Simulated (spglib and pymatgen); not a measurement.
## Ba₂CuWO₆ in I4/mmm

Space group I4/mmm (No. 139); a = 5.628 Å, b = 5.628 Å, c = 8.931 Å, α = 90.00°, β = 90.00°, γ = 90.00°

```json
[
 {"atom": "Ba", "site": "4d", "symmetry": "-4m2", "x": "0.0000", "y": "0.5000", "z": "0.2500"},
 {"atom": "Cu", "site": "2a", "symmetry": "4/mmm", "x": "0.0000", "y": "0.0000", "z": "0.0000"},
 {"atom": "W", "site": "2b", "symmetry": "4/mmm", "x": "0.0000", "y": "0.0000", "z": "0.5000"},
 {"atom": "O", "site": "8h", "symmetry": "m.2m", "x": "0.2531", "y": "0.2531", "z": "0.0000"},
 {"atom": "O", "site": "4e", "symmetry": "4mm", "x": "0.0000", "y": "0.0000", "z": "0.2818"}
]
```

All W atoms are moved by 0.15 Å along [010], the rest is kept.

**Question.** Give the symmetry of the changed crystal and its independent sites.

**Answer.** Orthorhombic, point group mm2 (order 4, from 16), Pearson symbol oI20. Sites in one of the equivalent settings:

Space group Imm2 (No. 44); a = c = 5.6279 Å, b = 8.9311 Å, α = β = γ = 90.00°

| atom | site | symmetry | x | y | z |
|---|---|---|---|---|---|
| Ba | 4d | m.. | 0.0000 | 0.2500 | 0.5000 |
| Cu | 2a | mm2 | 0.0000 | 0.0000 | 0.0000 |
| W | 2b | mm2 | 0.0000 | 0.5000 | 0.0267 |
| O | 4c | .m. | 0.2469 | 0.5000 | 0.2469 |
| O | 4c | .m. | 0.2531 | 0.0000 | 0.2531 |
| O | 4d | m.. | 0.0000 | 0.2818 | 0.0000 |

Structure: Materials Project mp-551613, relaxed with DFT. By spglib and pymatgen, symprec 0.01 Å.
